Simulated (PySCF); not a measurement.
A structure optimised at r2SCAN-D4/def2-SVP, used in a PySCF frequency run:

```
B
O 1 1.3530
O 1 1.3654 2 119.24
H 3 0.9636 1 113.49 2 178.82
C 2 1.4212 1 120.49 3 -0.70
H 5 1.0987 2 107.79 1 179.16
H 5 1.1021 6 109.27 2 120.94
H 5 1.1021 6 109.22 7 118.20
As 1 2.0605 2 116.19 5 -176.18
H 9 1.5194 1 93.45 2 -54.45
H 9 1.5260 10 92.89 1 94.78
```
Charge 0, spin multiplicity 1.

Write its SMILES and formula.

COB(O)[AsH2], CH6AsBO2

What are its rotational constants (standard atomic weights)?

7.4287, 1.4756, 1.2540 GHz
